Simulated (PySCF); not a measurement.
Gas-phase reaction: 2 AlCl + 2 H = AlHCl2 + AlH

Method: PySCF energies plus ideal-gas RRHO corrections (1 bar). † marks an energy on the PBE0/def2-TZVP geometry and frequencies; other levels use their own. MP2 freezes the core. 6-31G* has spherical d functions here. Open shells (unrestricted): H (multiplicity 2); the rest are closed-shell singlets. B3LYP is the form with VWN-RPA correlation. AlHCl2: computed as isolated molecules; such fragments, hydroxides, amides, oligomers or adducts are transient or little studied in the gas. MP2 isn't extrapolated to the basis-set limit.

B3LYP/6-31G* gives ΔH°(298 K) = -424 kJ.

Q: What do MP2/def2-SVP†, B3LYP/def2-TZVP†, PBE0/def2-SVP† give?

A: MP2/def2-SVP†: -412 kJ; B3LYP/def2-TZVP†: -432 kJ; PBE0/def2-SVP†: -424 kJ. For scale, ΔH°(298 K) is -424 kJ at this level, -427 kJ at ωB97M-V/def2-TZVP†, and runs from -677 to -336 kJ over the 20 levels computed († marks an energy on the PBE0/def2-TZVP geometry).
